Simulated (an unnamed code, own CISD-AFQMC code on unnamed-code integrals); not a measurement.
C2H4, SMILES `C=C` (lower singlet) (charge 0, multiplicity 1). This singlet lies 2.98 eV below the relaxed triplet at the level composite: frozen-core CCSD(T) with HF/cc-pVQZ and the correlation energy extrapolated as X^-3 from cc-pVTZ and cc-pVQZ, plus CCSDT(Q) minus CCSD(T) in cc-pVDZ // B3LYP-D3(BJ)/def2-TZVP (unnamed code).

Z-matrix (Å, degrees):
```
C
C 1 1.3246
H 1 1.0834 2 121.75
H 2 1.0834 1 121.75 3 -180.00
H 1 1.0834 3 116.51 2 -180.00
H 2 1.0834 4 116.51 1 180.00
```
Charge 0, multiplicity 1.

Frozen-core energies in cc-pVDZ from the unnamed code at a geometry from B3LYP-D3(BJ)/def2-TZVP; the HF reference has <S^2> = 0.00 and the T1 diagnostic is 0.010.

```tsv
level	energy (Ha)
HF	-78.04014
MP2	-78.31442
CCSD	-78.34458
CCSD(T)	-78.35426
```

Problem. Estimate the energies of CCSDT, phaseless AFQMC, CISD trial (own CISD-AFQMC code on the unnamed code integrals; ±0.29 mHa) and CCSDT(Q), and give each level's difference from CCSDT(Q).

Solution. 
```
level                                                                             energy (Ha)  difference from CCSDT(Q) (mHa)
--------------------------------------------------------------------------------  -----------  ------------------------------
MP2                                                                                 -78.31442                           41.08
CCSD                                                                                -78.34458                           10.93
CCSD(T)                                                                             -78.35426                            1.24
CCSDT                                                                               -78.35489                            0.61
phaseless AFQMC, CISD trial (own CISD-AFQMC code on the unnamed code integrals; ±0.29 mHa)    -78.35525                            0.25
CCSDT(Q)                                                                            -78.35550                            0.00
```
